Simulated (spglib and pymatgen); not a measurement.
# BaPrMn2O6: one structure

BaPrMn2O6: tetragonal, a = 3.9536 Å, b = 3.9536 Å, c = 7.9128 Å, α = 90.00°, β = 90.00°, γ = 90.00°.

Question: Give the spacings of the planes (3 -2 -1) and (031) and the angle between them.

Answer: d(3 -2 -1) = 1.086 Å, d(031) = 1.300 Å, angle between normals 124.4°; both lie in the zone [1 -3 9].

Question: Compute d for (132) and (301) and their interplanar angle.

Answer: d(132) = 1.192 Å, d(301) = 1.300 Å, angle between normals 69.7°; both lie in the zone [3 5 -9].

Question: Give the spacings of the planes (-2 -1 3) and (0 -1 3) and the angle between them.

Answer: d(-2 -1 3) = 1.469 Å, d(0 -1 3) = 2.194 Å, angle between normals 48.0°; both lie in the zone [031].

Coordinates from mp-19274 of the Materials Project (computed, not measured). Worked out with spglib and pymatgen to 0.01 Å.
